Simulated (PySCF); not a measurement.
Gas-phase reaction: CrO2F2 + O3 ⇌ CrO3 + 2 FO

Computed with PySCF and rigid-rotor harmonic-oscillator thermochemistry at 1 bar. S°(298 K) at PBE0/def2-TZVP differs from the NASA 1993 table for CrO3 (+11 J/mol/K); whether the harmonic model or the table's entry is off was not settled. † marks an energy on the PBE0/def2-TZVP geometry and frequencies; other levels use their own. MP2 freezes the core. 6-31G* has spherical d functions here. Open shells (unrestricted): FO (multiplicity 2, electronic degeneracy 4); the rest are closed-shell singlets. Spin-orbit splitting is ignored; it lowers the true energy and changes the entropy of FO. B3LYP is the form with VWN-RPA correlation. MP2 isn't extrapolated to the basis-set limit; its ΔH°(298 K) is 715.1 kJ in def2-SVP and 705.8 kJ in def2-TZVPP. The harmonic model lacks anharmonicity and excited electronic states, which grow with temperature; levels with a mode under 35 cm⁻¹ are left out. Strong static correlation: O3, CrO3.

ΔH° and ΔS° at 298 K: B3LYP/def2-TZVP† 579 kJ, 171 J/K; HF/6-31G* 333 kJ, 179 J/K; MP2/def2-SVP† 715 kJ, 171 J/K; MP2/def2-TZVPP† 706 kJ, 171 J/K; PBE/def2-SVP 643 kJ, 168 J/K.

Q: With the heat capacities included, give log10 K (1 bar) at 500, 800, 1000, 1200, 2000 K from B3LYP/def2-TZVP†, HF/6-31G*, MP2/def2-SVP†, MP2/def2-TZVPP†, PBE/def2-SVP.

A: 
| T (K) | B3LYP/def2-TZVP† | HF/6-31G* | MP2/def2-SVP† | MP2/def2-TZVPP† | PBE/def2-SVP |
|---|---|---|---|---|---|
| 500 | -51.5 | -25.4 | -65.8 | -64.8 | -58.4 |
| 800 | -28.9 | -12.3 | -37.8 | -37.2 | -33.3 |
| 1000 | -21.3 | -8.0 | -28.4 | -28.0 | -24.9 |
| 1200 | -16.3 | -5.1 | -22.2 | -21.8 | -19.3 |
| 2000 | -6.3 | 0.7 | -9.9 | -9.6 | -8.2 |
